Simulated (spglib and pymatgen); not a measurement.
## YbGaGe structure problem

Given:

```xyz
12
Lattice="4.2449 0.0000 0.0000 -2.1224 3.6762 0.0000 0.0000 0.0000 16.6180" Properties=species:S:1:pos:R:3 pbc="T T T"
Yb     0.0000     0.0000     4.1545
Yb     0.0000     0.0000    12.4635
Yb     0.0000     0.0000     0.0000
Yb     0.0000     0.0000     8.3090
Ga     0.0000     2.4508     5.6844
Ga     2.1224     1.2254    10.9337
Ga     2.1224     1.2254    13.9934
Ga     0.0000     2.4508     2.6247
Ge     0.0000     2.4508    10.1471
Ge     2.1224     1.2254     6.4709
Ge     2.1224     1.2254     1.8381
Ge     0.0000     2.4508    14.7799
```

Problem. Find the space group, the conventional cell and the occupied Wyckoff positions.

Solution. Hexagonal, point group 6/mmm, Pearson symbol hP12; the primitive cell holds 12 atoms. Sites, in one of the equivalent choices of origin:

Space group P6₃/mmc (No. 194); a = b = 4.245 Å, c = 16.618 Å, α = β = 90.00°, γ = 120.00°

```json
[
 {"atom": "Yb", "site": "2b", "symmetry": "-6m2", "x": "0.0000", "y": "0.0000", "z": "0.2500"},
 {"atom": "Yb", "site": "2a", "symmetry": "-3m.", "x": "0.0000", "y": "0.0000", "z": "0.0000"},
 {"atom": "Ga", "site": "4f", "symmetry": "3m.", "x": "0.3333", "y": "0.6667", "z": "0.1579"},
 {"atom": "Ge", "site": "4f", "symmetry": "3m.", "x": "0.6667", "y": "0.3333", "z": "0.1106"}
]
```

Coordinates from mp-12846 of the Materials Project (computed, not measured). Worked out with spglib and pymatgen to 0.01 Å.
